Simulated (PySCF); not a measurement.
Gas-phase reaction: NH + 2 SiH2F2 + 4 SiHF2 → trisilylamine + 3 SiF4

Energies from PySCF, thermal terms from the rigid-rotor harmonic-oscillator model, ideal gas at 1 bar. † marks an energy on the PBE0/def2-TZVP geometry and frequencies; other levels use their own. CCSD(T) freezes the core. 6-31G* has spherical d functions here. Open shells (unrestricted): NH (multiplicity 3), SiHF2 (multiplicity 2); the rest are closed-shell singlets. B3LYP is the form with VWN-RPA correlation. SiHF2: computed as isolated molecules; such fragments, hydroxides, amides, oligomers or adducts are transient or little studied in the gas. CCSD(T) isn't extrapolated to the basis-set limit. The harmonic model lacks anharmonicity and excited electronic states, which grow with temperature; levels with a mode under 35 cm⁻¹ are left out. Internal rotation in trisilylamine is treated as a harmonic vibration of one conformer, which makes the entropy rough.

```json
[
 {"level": "B3LYP/6-31G*", "ΔE electronic, kJ": "-1295", "ΔH°(298 K), kJ": "-1267", "ΔS°(298 K), J/K": "-573", "ΔG°(1200 K), kJ": "-598"},
 {"level": "BLYP/def2-TZVP†", "ΔE electronic, kJ": "-1214", "ΔH°(298 K), kJ": "-1186", "ΔS°(298 K), J/K": "-577", "ΔG°(1200 K), kJ": "-513"},
 {"level": "CCSD(T)/def2-SVP†", "ΔE electronic, kJ": "-1323", "ΔH°(298 K), kJ": "-1295", "ΔS°(298 K), J/K": "-577", "ΔG°(1200 K), kJ": "-621"},
 {"level": "M06-2X/def2-TZVP†", "ΔE electronic, kJ": "-1382", "ΔH°(298 K), kJ": "-1354", "ΔS°(298 K), J/K": "-577", "ΔG°(1200 K), kJ": "-680"},
 {"level": "PBE/def2-TZVP†", "ΔE electronic, kJ": "-1275", "ΔH°(298 K), kJ": "-1247", "ΔS°(298 K), J/K": "-577", "ΔG°(1200 K), kJ": "-573"},
 {"level": "LDA/def2-TZVP†", "ΔE electronic, kJ": "-1493", "ΔH°(298 K), kJ": "-1466", "ΔS°(298 K), J/K": "-577", "ΔG°(1200 K), kJ": "-792"},
 {"level": "ωB97X-V/def2-TZVP†", "ΔE electronic, kJ": "-1381", "ΔH°(298 K), kJ": "-1353", "ΔS°(298 K), J/K": "-577", "ΔG°(1200 K), kJ": "-679"}
]
```
ΔH° is lowest at LDA/def2-TZVP† and highest at BLYP/def2-TZVP†. No reference value is set beside these.
